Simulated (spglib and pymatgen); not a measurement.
## Cs₂NaSbI₆ in Fm-3m

Space group Fm-3m (No. 225); a = b = c = 12.404 Å, α = β = γ = 90.00°

```
atom  site  symmetry       x       y       z
----  ----  --------  ------  ------  ------
Cs      8c      -43m  0.2500  0.2500  0.2500
Na      4b      m-3m  0.5000  0.5000  0.5000
Sb      4a      m-3m  0.0000  0.0000  0.0000
I      24e      4m.m  0.0000  0.0000  0.2444
```

Problem. How many optical modes are there at Γ, of which symmetry, and which show in IR and Raman spectra?

Solution. Point group m-3m, 10 atoms in the primitive cell, 30 modes. Γ = A1g + Eg + T1g + 2T2g + 5T1u + T2u. Acoustic: T1u. IR active: 4T1u. Raman active: A1g + Eg + 2T2g. Silent: T1g + T2u. (Labels as in phonopy's character tables, standard setting.)

Coordinates from mp-1112140 of the Materials Project (computed, not measured). Analysis: spglib and pymatgen, 0.01 Å.
